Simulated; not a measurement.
## Quick settings and what they miss: ZrTi2Ga4 (P1, 7 atoms in the cell)

Self-consistent single point.

```
CELL_PARAMETERS angstrom
     -3.26203     3.26203     2.72155
      3.26203    -3.26203     2.72155
      3.26203     3.26203    -2.72155
ATOMIC_POSITIONS crystal
  Zr 0.99152 0.99031 0.00362
  Ti 0.74885 0.24523 0.50999
  Ti 0.25922 0.75316 0.49782
  Ga 0.29676 0.30192 0.60652
  Ga 0.68697 0.68659 0.38288
  Ga 0.31618 0.71114 0.99167
  Ga 0.70051 0.31165 0.00751
```

Method: LDA (PW92), PAW files made with PBE (plane waves).

Base settings: basis.ecutwfc = 420 eV; kpoints.mp_grid.grid = 5 5 5; hamiltonian.xc = lda; hamiltonian.pseudopotentials = {kind: paw} (the program's default PAW files); scf.occupations.method = fermi_dirac; scf.occupations.width = 0.1 eV.

Tight run (finer mesh or higher cutoff; not a proven limit): basis.ecutwfc: 420 eV → 590 eV; kpoints.mp_grid.grid: 5 5 5 → 7 7 7; scf.convergence.dr2_threshold: default (1e-07 eV) → 1e-09 eV. It gave Fermi level (on the code's own zero) 12.91 eV; pressure -5.90 GPa; largest force (vector length) 0.483 eV/Å.

Quick runs, as changes from the base:
- A: the base itself
- B: basis.ecutwfc: 420 eV → 335 eV; kpoints.mp_grid.grid: 5 5 5 → 2 2 2
- C: basis.ecutwfc: 420 eV → 295 eV; kpoints.mp_grid.grid: 5 5 5 → 4 4 4; hamiltonian.xc: lda → pbesol; scf.occupations.method: fermi_dirac → cold; scf.occupations.width: 0.1 eV → 0.136 eV; scf.convergence.dr2_threshold: default (1e-07 eV) → 0.001 eV [PBEsol]
- D: basis.ecutwfc: 420 eV → 210 eV; kpoints.mp_grid.grid: 5 5 5 → 2 2 2; scf.occupations.method: fermi_dirac → methfessel_paxton; scf.occupations.width: 0.1 eV → 0.5 eV; kpoints.mp_grid.shift: default → 0.5 0.5 0.5; scf.convergence.dr2_threshold: default (1e-07 eV) → 0.001 eV
- E: basis.ecutwfc: 420 eV → 250 eV; kpoints.mp_grid.grid: 5 5 5 → 1 1 1; hamiltonian.xc: lda → pbesol; scf.occupations.method: fermi_dirac → methfessel_paxton; scf.occupations.width: 0.1 eV → 0.272 eV; kpoints.mp_grid.shift: default → 0.5 0.5 0.5 [PBEsol]

Energies are extrapolated to zero smearing width, which holds to low order in the width alone.

Dashes: energy of C, E, another energy zero.

† marks runs with another functional, U, potentials or spin treatment: their distance from the tight run is not a convergence error alone.

The count of work is k-points × plane waves × bands × iterations; it is no time. 

Pressures in the table are the program's without its Pulay estimate, at a fixed set of plane waves; the tight run's value above holds the estimate.

The starting cell comes from a database of computed structures (which also holds hypothetical and non-ambient phases and stackings), without a prior relaxation at this level. Its atoms were displaced at random from the sites of space group no. 139. Spin polarisation is off. In the base run, with a pressure of about -6 GPa the cell is away from its equilibrium volume at this level.

| run | energy less tight (meV/atom) | pressure less tight (GPa) | largest miss in a force vector (eV/Å) | count of work / tight |
|---|---|---|---|---|
| A | -0.3 | -0.05 | 0.018 | 0.17 |
| B | -45.5 | -1.57 | 0.341 | 0.015 |
| C† | – | -4.51 | 0.064 | 0.040 |
| D | 3468.1 | -163.75 | 0.464 | 0.0024 |
| E† | – | -44.33 | 3.796 | 0.0014 |

Among the runs at the tight run's level, the energy misses run from 0.3 to 3468.1 meV/atom.

Left out of this page: 1 run of the series outside the window shown, repeating another row's setting, or not comparable.

Keys are those of the program.
